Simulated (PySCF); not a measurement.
Gas-phase reaction: 2 Ge2H6 + F2 = GeF2 + 3 GeH4

Energies from PySCF, thermal terms from the rigid-rotor harmonic-oscillator model, ideal gas at 1 bar. † marks an energy on the PBE0/def2-TZVP geometry and frequencies; other levels use their own. CCSD(T) freezes the core. 6-31G* has spherical d functions here. All species are closed-shell singlets. B3LYP is the form with VWN-RPA correlation. Ge: all electrons, no relativistic terms. CCSD(T) isn't extrapolated to the basis-set limit; its ΔH°(298 K) is -561.2 kJ in def2-SVP and -559.1 kJ in def2-TZVPP. The harmonic model lacks anharmonicity and excited electronic states, which grow with temperature; levels with a mode under 35 cm⁻¹ are left out. Internal rotation in Ge2H6 is treated as a harmonic vibration of one conformer, which makes the entropy rough.

ΔH° and ΔS° at 298 K: B3LYP/def2-TZVP† -598 kJ, 121 J/K; BLYP/def2-TZVP† -596 kJ, 121 J/K; CCSD(T)/def2-SVP† -561 kJ, 121 J/K; HF/6-31G* -610 kJ, 124 J/K; M06-2X/def2-TZVP† -612 kJ, 121 J/K.

With the heat capacities included, give log10 K (1 bar) at 600, 1400, 1800, 2000, 2500 K from B3LYP/def2-TZVP†, BLYP/def2-TZVP†, CCSD(T)/def2-SVP†, HF/6-31G*, M06-2X/def2-TZVP†.


```tsv
T (K)	B3LYP/def2-TZVP†	BLYP/def2-TZVP†	CCSD(T)/def2-SVP†	HF/6-31G*	M06-2X/def2-TZVP†
600	58.2	58.0	55.0	59.4	59.4
1400	27.8	27.7	26.4	28.4	28.3
1800	22.6	22.6	21.6	23.1	23.0
2000	20.8	20.7	19.8	21.3	21.2
2500	17.4	17.4	16.7	17.9	17.7
```
